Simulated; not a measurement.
# Elastic response of random alloy of the zinc-blende GaP-InP line, x = 0.75 (64 atoms): runs compared

How stiff is random alloy of the zinc-blende GaP-InP line, x = 0.75 (64 atoms), and how do its levels respond to strain?

Computed with an electronic-structure code: Kohn-Sham DFT, RPBE, PAW (set soft_2), plane waves.

### Step 1. The cell as built

The cell holds 64 atoms: 8 Ga, 32 P and 24 In. Cell: a = 11.695 Å, b = 11.695 Å, c = 11.695 Å, α = 90.0°, β = 90.0°, γ = 90.0°. It derives from GaP and InP. Zinc-blende GaP-InP: 64 atoms, 24 of 32 Ga sites given to In at random, cell and internal coordinates interpolated linearly between the end members (Vegard's rule); not relaxed, displaced by a Gaussian of 0.02 Å. Lattice constants are starting values near those of PBE.

Limits known from the start: The Brillouin zone is sampled at Γ only.

### Step 2. The reference run

The reference is a single point at the end of the relaxation.

Every strained cell starts from the geometry of this run, and its atoms are relaxed with the cell held.

Its input, with most atom lines left out:

```yaml
crystal:
  lattice:
    - [11.81527, -0.0011, -0.00048]
    - [-0.0011, 11.80291, -0.00187]
    - [-0.00048, -0.00187, 11.79743]
  atoms:
    - { symbol: Ga, position: [0.00629, 0.00147, 0.9995] }
    - { symbol: P, position: [0.12816, 0.1265, 0.11065] }
    - { symbol: In, position: [0.00297, 0.24578, 0.24793] }
    - { symbol: P, position: [0.12745, 0.37472, 0.37353] }
    - { symbol: In, position: [0.24628, 0.99843, 0.24785] }
    - { symbol: P, position: [0.373, 0.12596, 0.37366] }
    - { symbol: Ga, position: [0.2499, 0.25, 0.99395] }
    [... atom lines 8 to 64 left out ...]
kpoints:
  mp_grid: { grid: [1, 1, 1] }
hamiltonian:
  xc: rpbe
scf:
  occupations: { method: fixed }
output:
  forces: true
  stress: true
  populations: true
  dos:
    method: { smearing: { sigma: 0.15 } }
    de: 0.1
    projected: { site_lists: { Ga: [Ga], In: [In], P: [P] } }
  eigenvalues: true
  write_density: true
  write_potential: true
  volumetric_format: npy
  elf: true
```

- free energy per atom: -2955.6226 eV/atom
- r.m.s. force component: 0.00188 eV/Å
- pressure: 0.004617 GPa

Filled and empty levels are parted by 0.565 eV at Γ alone; the mesh holds the band edges only if they fold onto it, so the gap at this level can be narrower or closed, while semilocal functionals tend to narrow gaps against experiment.

### Step 3. The runs

Each row is one run, on 4 threads of Arm Neoverse V2, shared host. The free energy is the program's total, comparable only between runs with the same functional, potentials and atoms.

| run | atoms | outcome | ionic steps, all passes | free energy (eV) | time | host memory (GiB) |
| --- | --- | --- | --- | --- | --- | --- |
| Single point at the start | 64 | converged | - | -189156.918 | 11 s | 1.8 |
| Cell and atoms relaxed | 64 | converged | 5 | -189159.846 | 57 s | 1.9 |
| Single point at the relaxed geometry | 64 | converged | - | -189159.846 | 23 s | 2.0 |
| Volume -3 % | 64 | converged | 2 | -189159.555 | 30 s | 1.9 |
| Volume +3 % | 64 | converged | 2 | -189159.588 | 29 s | 2.0 |
| Volume -6 % | 64 | converged | 2 | -189158.615 | 32 s | 1.9 |
| Volume +6 % | 64 | converged | 3 | -189158.870 | 51 s | 2.1 |
| Volume -10 % | 64 | converged | 2 | -189156.142 | 32 s | 1.8 |
| Stretched by 1 % along x | 64 | converged | 2 | -189159.800 | 30 s | 2.0 |
| Compressed by 1 % along x | 64 | converged | 2 | -189159.798 | 31 s | 1.9 |
| Sheared by 2 % in xy | 64 | converged | 2 | -189159.753 | 34 s | 1.9 |

In some runs the program notes that the SCF threshold is loose for the stress.

### Step 4. Pressure against volume

Atoms are relaxed at each volume, in the scaled cell.

| volume change (%) | volume (Å³/atom) | energy change (meV/atom) | pressure (GPa) | largest move on relaxing (Å) | bonds | gap (eV) |
| --- | --- | --- | --- | --- | --- | --- |
| -10 | 23.136 | 57.88 | 7.95 | 0.02 | 128 | 1.17 |
| -6 | 24.164 | 19.24 | 4.23 | 0.02 | 128 | 0.926 |
| -3 | 24.935 | 4.55 | 1.95 | 0.00 | 128 | 0.746 |
| +0 | 25.706 | 0.00 | 0.00 | - | 128 | 0.565 |
| +3 | 26.478 | 4.04 | -1.64 | 0.00 | 128 | 0.389 |
| +6 | 27.249 | 15.25 | -3.00 | 0.01 | 128 | 0.224 |

### Step 5. Uniaxial strain and shear

Stress (GPa, compression positive) less that of the relaxed cell, atoms relaxed:

| strain | xx | yy | zz | xy | energy change (meV/atom) |
| --- | --- | --- | --- | --- | --- |
| stretched by 1 % along x | -0.913 | -0.416 | -0.416 | 0.002 | 0.72 |
| compressed by 1 % along x | 0.933 | 0.450 | 0.450 | -0.002 | 0.76 |
| sheared by 2 % in xy | 0.025 | 0.026 | 0.003 | -0.860 | 1.46 |

### Step 6. What came out

The bulk modulus, from the slope of pressure against ln V over the three points nearest the relaxed volume, is 59.7 GPa; a quadratic over all points gives a pressure derivative of about 5.0. The gap goes from 1.17 eV at the smallest volume to 0.224 eV at the largest, -5.8 eV per unit of ln V by a straight line, on the run's k-points. In the Cartesian axes of the cell, finite differences give C11 = 92.3, C12 = 43.3, C13 = 43.3 and C66 = 43.0 GPa (the shear of 2 % is the engineering strain, εxy = 0.01). The mean of C11, C12 and C13, which equals the bulk modulus in a cubic or isotropic solid, is 59.6 GPa: it agrees with the bulk modulus within 10 %.

Caveats: Strains are finite and relaxations stop at the force tolerance of the input, which can leave moduli too stiff; they are those of a static cell at zero temperature. Volumes are changed with the cell's shape held, so in an anisotropic solid the modulus lies over the one under free hydrostatic load. The program notes that the SCF threshold of the relaxations is loose for the stress. The host structure and its lattice constant were typed by rule, without a check against the phase diagram.

The DFT runs together took 6 min of wall time.

[Logs are printed without paths, hosts, clocks, repeated set-up lines and the standing remarks that a program may print on its own settings, such as how far it seeks lower states.]

[Hosts, paths, dates, database ids (printed as entryN), source tags and the programs' standing remarks are cut or masked in the printed files.]
